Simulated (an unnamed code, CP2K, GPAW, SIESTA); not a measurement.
**BaZnAsF (P1, 8 atoms in the cell) computed with different codes at matched settings**

Band-structure calculation.

```
BaZnAsF
1.0
    4.29923     0.00000     0.00000
    0.00000     4.29923     0.00000
    0.00000     0.00000     9.62169
Ba Zn As F
2 2 2 2
Cartesian
 -0.02786   2.33053   7.95242
  2.21567  -0.08286   1.69319
  2.21420   2.22958   4.70470
  0.04196  -0.03780   4.90469
  0.04393   2.07501   3.28666
  1.94148  -0.03272   6.30300
  2.07229   2.19876  -0.00748
  0.09677  -0.08206   0.02789
```

Shared settings, as the unnamed code writes them: kpoints.mp_grid.grid = 3 3 2; scf.occupations.method = fermi_dirac; scf.occupations.width = 0.0007 Ry. Potentials and cutoffs stand in the table.

```
code                                                                                                                       model  gap along the path (eV)  smallest direct gap (eV)       cutoff
------  ------------------------------------------------------------------------------------------------------------------------  -----------------------  ------------------------  -----------
GPAW                                                               LDA (Perdew-Wang 92), GPAW PAW datasets LDA (gpaw-data 1.0.1)                     0.28                      0.28       900 eV
unnamed                                                                                      LDA (PW92), PAW files made with PBE                     0.28                      0.28      30.9 Ry
CP2K                                        LDA (Pade form), GPW, DZVP-MOLOPT-SR-GTH basis, GTH-PADE potentials (GTH_POTENTIALS)                     0.34                      0.34  grid 600 Ry
SIESTA  LDA PW92, numerical atomic orbitals TZP, PseudoDojo LDA standard norm-conserving potentials (rewritten from UPF to PSML)                     0.58                      0.58  grid 300 Ry
```

The spread over the programs that give each value: gap along the path within 0.30 eV; smallest direct gap within 0.30 eV.

CP2K and SIESTA use small atom-centred bases, whose incompleteness enters pressures, forces and empty levels differently from a plane-wave cutoff.

In the gap along the path, SIESTA stands apart from the plane-wave programs.

The starting cell comes from a database of computed structures (which also holds hypothetical and non-ambient phases and stackings), without a prior relaxation at this level. Its atoms were displaced at random from the sites of space group no. 129.

Left out of this page: Quantum ESPRESSO and Elk (not drawn, or without a comparable value).

Keys are those of the unnamed code.
